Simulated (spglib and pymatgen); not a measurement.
# BaGaBO₃F₂ in P6₃/m

Space group P6₃/m (No. 176); a = b = 4.948 Å, c = 9.866 Å, α = β = 90.00°, γ = 120.00°

```json
[
 {"atom": "Ba", "site": "2b", "symmetry": "-3..", "x": "0.0000", "y": "0.0000", "z": "0.0000"},
 {"atom": "Ga", "site": "2c", "symmetry": "-6..", "x": "0.3333", "y": "0.6667", "z": "0.2500"},
 {"atom": "B", "site": "2d", "symmetry": "-6..", "x": "0.6667", "y": "0.3333", "z": "0.2500"},
 {"atom": "O", "site": "6h", "symmetry": "m..", "x": "0.3767", "y": "0.3111", "z": "0.2500"},
 {"atom": "F", "site": "4f", "symmetry": "3..", "x": "0.3333", "y": "0.6667", "z": "0.0478"}
]
```

**Question.** Expand the sites to the full conventional cell.

**Answer.** 16 atoms, in fractional coordinates:

```json
[
 {"atom": "Ba", "x": "0.0000", "y": "0.0000", "z": "0.0000"},
 {"atom": "Ba", "x": "0.0000", "y": "0.0000", "z": "0.5000"},
 {"atom": "Ga", "x": "0.3333", "y": "0.6667", "z": "0.2500"},
 {"atom": "Ga", "x": "0.6667", "y": "0.3333", "z": "0.7500"},
 {"atom": "B", "x": "0.3333", "y": "0.6667", "z": "0.7500"},
 {"atom": "B", "x": "0.6667", "y": "0.3333", "z": "0.2500"},
 {"atom": "O", "x": "0.0656", "y": "0.3767", "z": "0.7500"},
 {"atom": "O", "x": "0.3111", "y": "0.9344", "z": "0.7500"},
 {"atom": "O", "x": "0.3767", "y": "0.3111", "z": "0.2500"},
 {"atom": "O", "x": "0.6233", "y": "0.6889", "z": "0.7500"},
 {"atom": "O", "x": "0.6889", "y": "0.0656", "z": "0.2500"},
 {"atom": "O", "x": "0.9344", "y": "0.6233", "z": "0.2500"},
 {"atom": "F", "x": "0.3333", "y": "0.6667", "z": "0.0478"},
 {"atom": "F", "x": "0.3333", "y": "0.6667", "z": "0.4522"},
 {"atom": "F", "x": "0.6667", "y": "0.3333", "z": "0.5478"},
 {"atom": "F", "x": "0.6667", "y": "0.3333", "z": "0.9522"}
]
```

Coordinates from mp-10509 of the Materials Project (computed, not measured). (spglib and pymatgen; tolerance 0.01 Å.)
